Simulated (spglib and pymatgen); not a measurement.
# Li3Fe(NiO3)2: one structure

An unreduced description of a crystal follows.

```xyz
12
Lattice="-5.0675 -0.8694 -4.0563 1.0435 6.1763 4.6405 2.4097 1.1549 -1.1637" Properties=species:S:1:pos:R:3 pbc="T T T"
Fe     1.4401     5.4678     2.1728
Li    -2.2134     0.7435    -2.7812
Li    -2.2985     4.4557     0.7265
Li    -1.0175     3.1464    -1.5700
Ni     1.5538     1.7280    -1.3030
Ni     0.2828     3.0313     1.0081
O     -4.1316     0.2708    -3.5725
O     -1.7965     5.1160    -1.2285
O     -1.5089     2.4642     0.3851
O     -0.2496     1.1680    -1.9433
O     -0.3908     4.9503     1.5178
O     -2.9813     2.7219    -2.4079
```

Q: Find the space group, the conventional cell and the occupied Wyckoff positions.

A: Monoclinic, point group 2/m, Pearson symbol mS24; the primitive cell holds 12 atoms. Sites, in one of the equivalent choices of origin:

Space group C2/m (No. 12); a = 13.0495 Å, b = 2.9145 Å, c = 5.8647 Å, α = γ = 90.00°, β = 103.85°

```csv
atom,site,symmetry,x,y,z
Li,2d,2/m,0.0000,0.5000,0.5000
Li,4i,m,0.1683,0.0000,0.8283
Fe,2b,2/m,0.0000,0.5000,0.0000
Ni,4i,m,0.1661,0.0000,0.3344
O,4i,m,0.1619,0.5000,0.1003
O,4i,m,0.0007,0.0000,0.2369
O,4i,m,0.3292,0.0000,0.4347
```

The structure is the DFT-relaxed one (GGA, GGA+U or r2SCAN) of Materials Project entry mp-773709. (spglib and pymatgen; tolerance 0.01 Å.)
